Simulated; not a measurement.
A set of related cells and their density of states at the Fermi level.

Cell A: TiNi (CsCl type, Pm-3m), 2 atoms in the cell; spin state with PBE: no moments, k-point mesh 16×16×16 on the run's own vectors.
```xyz
2
Lattice="3.0123 0.0000 0.0000 0.0000 3.0123 0.0000 0.0000 0.0000 3.0123" Properties=species:S:1:pos:R:3 pbc="T T T"
Ti     1.5061     1.5061     1.5061
Ni     0.0000     0.0000     0.0000
```

Cell B: TiNi (Pmma), 4 atoms in the cell; this is a cell whose start was taken from, or built on, an entry of a structure database, and that this text hasn't matched to a measured one; spin state with PBE: no moments, k-point mesh 16×12×10 on the run's own vectors.
```xyz
4
Lattice="0.0000 -2.7909 0.0000 -4.2295 0.0000 0.0000 0.0000 0.0000 -4.6067" Properties=species:S:1:pos:R:3 pbc="T T T"
Ti    -3.1721    -1.3955    -1.2886
Ti    -1.0574    -1.3955    -3.3181
Ni    -3.1721     0.0000    -3.7570
Ni    -1.0574     0.0000    -0.8497
```

All numbers come from an electronic-structure code, plane waves with PAW, its PAW set soft_1, cutoff 500 eV. The structures are at rest with PBE; other levels are single points on them. Neutral cells; Fermi-Dirac smearing of at most 0.10 eV in the solids, energies taken to zero width. The lattices are those relaxed with PBE, so at other levels the solids can be strained. A dispersion term ran beside these levels; it doesn't touch the electrons. Both spins, broadened by a Gaussian of 0.2 eV on the run's mesh.

Problem. Predict the density of states at the Fermi level (states/eV per atom) of each cell with r2SCAN.

Solution. 
```
cell  r2SCAN
----  ------
A        1.3
B        1.0
```

With r2SCAN the value of A exceeds that of B by 0.3 states/eV per atom.
